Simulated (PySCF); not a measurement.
Gas-phase reaction: WCl6 + 6 F2 ⇌ WF6 + 6 ClF

Energies from PySCF, thermal terms from the rigid-rotor harmonic-oscillator model, ideal gas at 1 bar. † marks an energy on the PBE0/def2-TZVP geometry and frequencies. MP2 and CCSD(T) freeze the core. All species are closed-shell singlets. W: scalar-relativistic def2 core potential, no spin-orbit coupling. MP2 isn't extrapolated to the basis-set limit. CCSD(T) isn't extrapolated to the basis-set limit. Warning, large T1 diagnostic: WCl6, WF6 (CCSD(T)/def2-SVP†).

PBE0/def2-QZVP† gives ΔH°(298 K) = -1619 kJ.

Problem. What do PBE0/def2-SVP†, CCSD(T)/def2-SVP†, MP2/def2-SVP† give?

Solution. PBE0/def2-SVP†: -1466 kJ; CCSD(T)/def2-SVP†: -1454 kJ; MP2/def2-SVP†: -1485 kJ. For scale, ΔH°(298 K) is -1619 kJ at this level, -1634 kJ at ωB97M-V/def2-TZVP†, and runs from -1834 to -1420 kJ over the 17 levels computed.
